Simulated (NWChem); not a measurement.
```tsv
	SMILES	formula	geometry optimised at
A	O[Si](O)(Cl)Cl	SiH2O2Cl2	PBE0/def2-SVP
B	Fc1cocc1S	C4H3FOS	PBE0/def2-SVP
C	o1c(F)c(S)cc1	C4H3FOS	PBE0/def2-SVP
D	c1(F)cc(O)sc1	C4H3FOS	PBE0/def2-SVP
```

**Question.** Rank by solvation free energy in water, lowest first, as NWChem gives it at PBE0/def2-SVP with SMD on gas-phase geometries. Flexible species stand in one conformer each, which need not be the lowest.

**Answer.** A (-8.7 kcal/mol), D (-4.1 kcal/mol), B (-0.7 kcal/mol), C (0.3 kcal/mol)
